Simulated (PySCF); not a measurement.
SMILES CC[OH+]C(C)=O (C₄H₉O₂ (cation, charge +1)), GFN2-xTB optimised geometry.

```
15

C      0.66    -2.29    -1.94
C      0.48    -0.80    -1.82
O     -0.74    -0.53    -1.05
C     -1.29     1.04    -1.15
C     -0.77     1.73     0.00
O     -1.96     1.22    -2.08
H      0.71    -2.75    -0.95
H      1.60    -2.50    -2.45
H     -0.14    -2.75    -2.51
H      1.29    -0.34    -1.27
H      0.39    -0.33    -2.81
H     -1.44    -1.12    -1.41
H      0.32     1.73     0.00
H     -1.14     2.75     0.00
H     -1.09     1.22     0.92
```

Density from B3LYP/def2-TZVP run with PySCF 2.14.0 at that geometry.

Minimum of the electron density along straight lines between bonded atoms, close to the bond critical point (lines longer than 1.1 times the sum of covalent radii, or with two minima, are not listed):

| bond | length / Å | ρ at the minimum / e bohr⁻³ | ∇²ρ there / e bohr⁻⁵ | position (fraction from the first atom) |
|---|---|---|---|---|
| C1–C2 | 1.512 | 0.256 | -0.66 | 0.47 |
| C2–O3 | 1.469 | 0.213 | [?] | 0.35 |
| C4–C5 | 1.442 | 0.285 | [?] | 0.57 |
| C4–O6 | 1.154 | 0.482 | [?] | 0.34 |
| C1–H7 | 1.087 | 0.283 | -0.99 | 0.65 |
| C1–H8 | 1.086 | 0.282 | -0.99 | 0.65 |
| C1–H9 | 1.088 | 0.281 | -0.97 | 0.64 |
| C2–H10 | 1.091 | 0.292 | -1.06 | 0.66 |
| C2–H11 | 1.094 | 0.290 | -1.05 | 0.66 |
| O3–H12 | 0.982 | 0.340 | -2.35 | 0.81 |
| C5–H13 | 1.091 | 0.277 | -0.96 | 0.65 |
| C5–H14 | 1.090 | 0.282 | -1.00 | 0.66 |
| C5–H15 | 1.092 | 0.278 | -0.97 | 0.65 |

Complete the blanks.


- C2–O3, ∇²ρ there / e bohr⁻⁵: -0.28
- C4–C5, ∇²ρ there / e bohr⁻⁵: -0.83
- C4–O6, ∇²ρ there / e bohr⁻⁵: 0.37
